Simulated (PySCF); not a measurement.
Gas-phase reaction: 2 InH₃ + 2 C₃H₄ (propyne) → 2 InCH₃ + C₄H₈ (isobutene)

Computed with PySCF and rigid-rotor harmonic-oscillator thermochemistry at 1 bar. † marks an energy on the PBE0/def2-TZVP geometry and frequencies; other levels use their own. MP2 and CCSD(T) freeze the core. All species are closed-shell singlets. In: scalar-relativistic def2 core potential, no spin-orbit coupling. InH₃, InCH₃: computed as isolated molecules; such fragments, hydroxides, amides, oligomers or adducts are transient or little studied in the gas. MP2 isn't extrapolated to the basis-set limit; its ΔH°(298 K) is -446.4 kJ in def2-SVP and -487.8 kJ in def2-TZVPP. CCSD(T) isn't extrapolated to the basis-set limit. The harmonic model lacks anharmonicity and excited electronic states, which grow with temperature; levels with a mode under 35 cm⁻¹ are left out. Internal rotation in C₄H₈ (isobutene) is treated as a harmonic vibration of one conformer, which makes the entropy rough.

```csv
level,"ΔE electronic, kJ","ΔH°(298 K), kJ","ΔS°(298 K), J/K","ΔG°(600 K), kJ"
CCSD(T)/def2-SVP†,-533,-463,-143,-374
MP2/def2-SVP†,-517,-446,-143,-358
MP2/def2-TZVPP†,-558,-488,-143,-399
PBE/def2-SVP,-574,-504,-143,-416
PBE0/def2-QZVP†,-567,-497,-143,-408
PBE0/def2-TZVP,-565,-495,-143,-407
ωB97M-V/def2-TZVP†,-523,-453,-143,-364
ωB97X-V/def2-TZVP†,-528,-457,-143,-369
```
ΔH° is lowest at PBE/def2-SVP and highest at MP2/def2-SVP†. No reference value is set beside these.
